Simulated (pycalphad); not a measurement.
All values are pycalphad results on the COST 507 light-alloy database (1999) (1 atm), not direct measurements. The data set is of 1999 and partly superseded. Phase fractions are per mole of atoms.

Problem. Give the equilibrium state of Mn-0.1285Mg (wt.%) at 857 °C.

Solution. CUB_A13, fraction 0.997, with 0.02 Mg wt.%; LIQUID, fraction 0.003, with 95.1 Mg wt.%.

Problem. Give the equilibrium state of Mn-0.1285Mg (wt.%) at 657 °C.

Solution. CBCC_A12, fraction 0.997, with <0.01 Mg wt.%; LIQUID, fraction 0.003, with 98.0 Mg wt.%.

CBCC_A12 is α-Mn; CUB_A13 is β-Mn.
